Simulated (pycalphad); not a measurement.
CALPHAD calculation (pycalphad, COST 507 light-alloy database (1999)), 1 atm. These are 1990s assessments: newer ones move some temperatures and phases. Amounts are mole fractions of atoms.

Problem. Give the equilibrium state of Y-0.3077Cu (wt.%) at 1725 K.

Solution. 
```
T = 1725.00 K, P = 101325 Pa, N = 1 mol of atoms
G = -123066 J/mol, H = 46458 J/mol, S = 98.27 J/(mol K)  (SER reference)
chemical potentials (J/mol): Y -122862, Cu -170202
phase             fraction       x(Y)      x(Cu)
HCP_A3              0.9022     1.0000   4.62e-07
LIQUID              0.0978     0.9560     0.0440
```

Problem. Give the equilibrium state of Y-0.3077Cu (wt.%) at 900 K.

Solution. HCP_A3, fraction 0.991, with <0.01 Cu wt.%; CUY, fraction 0.009, with 41.7 Cu wt.%.

Database names, with the compositions (at.%) that they take in these runs: CUY: Y 50 Cu 50. HCP_A3 is hcp.
